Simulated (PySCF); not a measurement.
PySCF input file for C₂HO₃, SMILES C([C]=O)(O)=O, multiplicity 2, ωB97X-D3(BJ)/def2-SVP. Geometry: ωB97X-D3(BJ)/def2-SVP. A frequency run showed that this geometry is not a minimum. The isomer is the one that the SMILES or the coordinates give; other isomers of the formula were not compared. One conformer was computed; it need not be the lowest.

```python
import numpy as np
from pyscf import gto, scf, dft, df
from pyscf.hessian import thermo

mol = gto.M(
    atom='''
    O     0.07620953    2.08145034    0.00000000
    C     0.05091433    0.91748321    0.00000000
    C    -0.10828619   -0.48612621    0.00000000
    O    -1.21393360   -1.00202414    0.00000000
    O     1.07382985   -1.14205144    0.00000000
    H     0.85538492   -2.08714013    0.00000000
    ''',
    basis='def2-SVP',
    charge=0,
    spin=1,
    max_memory=1600,
    verbose=3,
)
mf = dft.UKS(mol, xc='wb97x-d3bj').density_fit(auxbasis='def2-universal-jkfit')
mf.grids.level = 3
mf.conv_tol = 1e-11
mf.max_cycle = 100
mf.kernel()
fine, coarse = mf.grids, dft.Grids(mol).set(level=1).build(with_non0tab=True)
for _ in range(3):  # follow internal instabilities
    mf.grids = coarse
    mo, _, stable, _ = mf.stability(return_status=True, nroots=4)
    mf.grids = fine
    if stable:
        break
    mf.kernel(mf.make_rdm1(mo, mf.mo_occ))

# analytic Hessian; the response equations are solved on a coarser grid
h, args, fine = mf.Hessian(), (mf.mo_energy, mf.mo_coeff, mf.mo_occ), mf.grids
h.max_memory = max(150, 2.5e-5 * df.make_auxmol(mol, mf.with_df.auxbasis).nao * mol.nelec[0] * (mol.nelec[0] + mol.nao))  # MB; small integral blocks
h1ao = h.make_h1(mf.mo_coeff, mf.mo_occ)
mf.grids = dft.Grids(mol).set(level=1).build(with_non0tab=True)
mo1, mo_e1 = h.solve_mo1(*args, h1ao)
mf.grids = fine
hess = h.hess_elec(*args, mo1, mo_e1, h1ao) + h.hess_nuc()
if mf.do_disp():
    hess += h.get_dispersion()
for i in range(mol.natm):  # the analytic DFT Hessian lacks the response of the grid: restore translational invariance
    hess[i, i] -= hess[i].sum(axis=0)
hess = (hess + hess.transpose(1, 0, 3, 2)) / 2
vib = thermo.harmonic_analysis(mol, hess, imaginary_freq=False)
thermo.dump_normal_mode(mol, vib)
th = thermo.thermo(mf, vib['freq_au'][vib['freq_au'] > 0], 298.15, 101325)
thermo.dump_thermo(mol, th)
g0 = mf.nuc_grad_method().set(verbose=0).kernel()

# dipole derivatives [dipole axis, atom, xyz] from the same response
r, irp = mol.intor('int1e_r'), mol.intor('int1e_irp').reshape(3, 3, mol.nao, mol.nao)
sl, dm0, ok = mol.aoslice_by_atom(), np.array(mf.make_rdm1()), []
dmu = np.einsum('a,xt->xat', mol.atom_charges(), np.eye(3))
for a, (_, _, p0, p1) in enumerate(sl):
    dmu[:, a] += 2 * np.einsum('xtij,ij->xt', irp[:, :, :, p0:p1], dm0.reshape(-1, mol.nao, mol.nao).sum(0)[:, p0:p1])
    for u, c, occ, f in zip(mo1, mf.mo_coeff, mf.mo_occ, (2, 2)):
        dmu[:, a] -= f * np.einsum('tui,xuv,vi->xt', u[a], r, c[:, occ > 0], optimize=True)
L = vib['norm_mode']
ir = 974.8801 * (np.einsum('xat,kat->kx', dmu, L) ** 2).sum(1)       # km/mol
apt = np.einsum('xax->a', dmu) / 3
print('mode   freq/cm-1   IR/(km/mol)')
for k, w in enumerate(vib['freq_wavenumber']):
    print(f'{k + 1:4d} {w:11.2f} {ir[k]:13.3f}')
print('max |gradient| / (hartree/bohr):', abs(g0).max())
print('APT charges:', apt.round(4))
```

Program output:

```

WARN: HOMO -0.133576290386396 >= LUMO -0.133576290386396

converged SCF energy = -302.245814410238  <S^2> = 0.75820521  2S+1 = 2.0081884
<class 'pyscf.df.df_jk.DFUKS'> wavefunction is stable in the internal stability analysis

WARN: DFTD3 does not support analytical Hessian, using finite difference


WARN: Mole.unit (angstrom) is changed to Bohr

Mode                                 0                   1                   2
Irrep
Freq [cm^-1]                     -353.2813            194.9022            386.2324
Reduced mass [au]                  12.3795             11.7604              1.1421
Force const [Dyne/A]               -0.9103              0.2632              0.1004
Char temp [K]                    -508.2932            280.4208            555.7025
Normal mode                   x     y     z       x     y     z       x     y     z
       0   O                -0.00 -0.00  0.11   -0.14  0.00 -0.00   -0.00  0.00 -0.04
       1   C                 0.00 -0.00 -0.25    0.08 -0.00  0.00    0.00 -0.00  0.02
       2   C                 0.00  0.00  0.06    0.08  0.00 -0.00    0.00 -0.00  0.08
       3   O                 0.00  0.00  0.01    0.02  0.12  0.00   -0.00  0.00 -0.01
       4   O                 0.00 -0.00  0.02    0.01 -0.12 -0.00    0.00 -0.00  0.04
       5   H                -0.00 -0.00 -0.04   -0.11 -0.10  0.00    0.00 -0.00 -0.93
Mode                                 3                   4                   5
Irrep
Freq [cm^-1]                      504.0879            579.3007            667.9150
Reduced mass [au]                   6.1852              7.7606             12.2162
Force const [Dyne/A]                0.9260              1.5345              3.2109
Char temp [K]                     725.2702            833.4848            960.9809
Normal mode                   x     y     z       x     y     z       x     y     z
       0   O                -0.01 -0.11 -0.00    0.00 -0.00  0.04    0.06 -0.01  0.00
       1   C                 0.02 -0.09  0.00    0.00 -0.00 -0.02   -0.24 -0.00 -0.00
       2   C                -0.01 -0.04  0.00   -0.00 -0.00 -0.24    0.06  0.01 -0.00
       3   O                -0.09  0.11 -0.00   -0.00  0.00  0.08    0.03  0.07  0.00
       4   O                 0.08  0.09 -0.00    0.00  0.00  0.09    0.06 -0.06  0.00
       5   H                 0.32  0.04  0.00    0.00  0.00 -0.24   -0.05 -0.04  0.00
Mode                                 6                   7                   8
Irrep
Freq [cm^-1]                      847.8873           1161.4078           1395.5762
Reduced mass [au]                   5.0017              2.1798              2.9346
Force const [Dyne/A]                2.1186              1.7323              3.3675
Char temp [K]                    1219.9210           1671.0072           2007.9234
Normal mode                   x     y     z       x     y     z       x     y     z
       0   O                 0.00  0.12  0.00   -0.01 -0.03 -0.00   -0.00 -0.05 -0.00
       1   C                 0.01  0.07 -0.00    0.02  0.00  0.00    0.00  0.01  0.00
       2   C                -0.04 -0.10  0.00   -0.05  0.10  0.00   -0.09  0.20  0.00
       3   O                -0.10 -0.02  0.00   -0.07 -0.04 -0.00    0.02 -0.02 -0.00
       4   O                 0.10 -0.07 -0.00    0.14 -0.02 -0.00    0.01 -0.07 -0.00
       5   H                 0.36 -0.12  0.00   -0.63  0.14 -0.00    0.51 -0.17 -0.00
Mode                                 9                  10                  11
Irrep
Freq [cm^-1]                     1754.8003           2246.6447           3829.7035
Reduced mass [au]                  11.1059             12.9497              1.0649
Force const [Dyne/A]               20.1493             38.5105              9.2021
Char temp [K]                    2524.7669           3232.4215           5510.0907
Normal mode                   x     y     z       x     y     z       x     y     z
       0   O                 0.00 -0.02 -0.00    0.00  0.14 -0.00    0.00  0.00  0.00
       1   C                -0.00  0.02  0.00   -0.01 -0.23  0.00   -0.00 -0.00 -0.00
       2   C                 0.21  0.08  0.00    0.01  0.06  0.00   -0.00 -0.00  0.00
       3   O                -0.13 -0.07 -0.00   -0.01 -0.01 -0.00   -0.00  0.00 -0.00
       4   O                -0.04  0.01 -0.00    0.00 -0.00 -0.00   -0.01 -0.06 -0.00
       5   H                 0.12 -0.02 -0.00    0.01 -0.00  0.00    0.19  0.95  0.00
temperature 298.1500 [K]
pressure 101325.00 [Pa]
Rotational constants [GHz] 11.75907 4.08993 3.03450
Symmetry number 1
Zero-point energy (ZPE) 0.03091 [Eh]   81157.400 [J/mol]
                           tot       elec      trans        rot        vib
Entropy [J/mol/K]       294.051      5.763    162.260    105.446     20.582
Cv [J/mol/K]             56.340      0.000     12.472     12.472     31.396
Cp [J/mol/K]             64.654      0.000     20.786     12.472     31.396
Internal energy [J/mol]                      3718.434   3718.434  85110.014
Internal energy [Eh]   -302.21057  -302.24581
Enthalpy [J/mol]                             6197.391   3718.434  85110.014
Enthalpy [Eh]          -302.20962
Gibbs free energy [J/mol]                  -42180.343 -27720.255  78973.358
Gibbs free energy [Eh] -302.24301
mode   freq/cm-1   IR/(km/mol)
   1     -353.28         0.229
   2      194.90         4.156
   3      386.23        85.632
   4      504.09        23.204
   5      579.30        60.116
   6      667.91        13.612
   7      847.89        22.396
   8     1161.41       377.867
   9     1395.58       162.440
  10     1754.80       326.369
  11     2246.64       144.083
  12     3829.70       161.654
max |gradient| / (hartree/bohr): 5.388116910667493e-05
APT charges: [-0.5924  0.4969  1.2337 -0.7404 -0.7407  0.343 ]
```

The run converged. The end point has an imaginary mode, so it is no minimum.

Cost: about 80 core-seconds (a rough figure).
